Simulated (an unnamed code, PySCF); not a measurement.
Molecule: C$_{4}$H$_{6}$, net charge 0, singlet state. 
Coordinates optimised at B3LYP-D3(BJ)/def2-TZVP (unnamed code):
```xyz
10

C      1.6187     0.0115    -0.0579
C      0.1521     0.0824     0.0417
C     -0.9339     0.6623     0.4214
C     -1.1205    -0.6336    -0.3228
H      1.9890    -0.9037     0.4120
H      1.9284    -0.0233    -1.1059
H      2.0955     0.8683     0.4200
H     -1.4320     1.4777     0.9142
H     -1.4080    -1.5341     0.2209
H     -1.4709    -0.6200    -1.3553
```
Charge 0, spin multiplicity 1.

Dipole moments at this geometry, in debye (magnitudes).

| level | program | dipole (D) |
|---|---|---|
| B97M-V/def2-TZVPD | unnamed code | 0.96 |
| BHLYP/def2-TZVPD | unnamed code | 0.91 |
| r2SCAN0/def2-TZVPD | unnamed code | 0.95 |
| M06-2X/def2-TZVPD | PySCF | 0.91 |
| CAM-B3LYP/def2-TZVPD | unnamed code | 0.92 |
| CCSD(T)/aug-cc-pVDZ | unnamed code | ? |

Task: Fill in the missing entries.

Result: 
- CCSD(T)/aug-cc-pVDZ, dipole (D): 0.86

Measured: 0.84 D (NIST CCCBDB, as tabulated in the package chemicals), a vibrational average. This is an older compilation, not checked against later work.
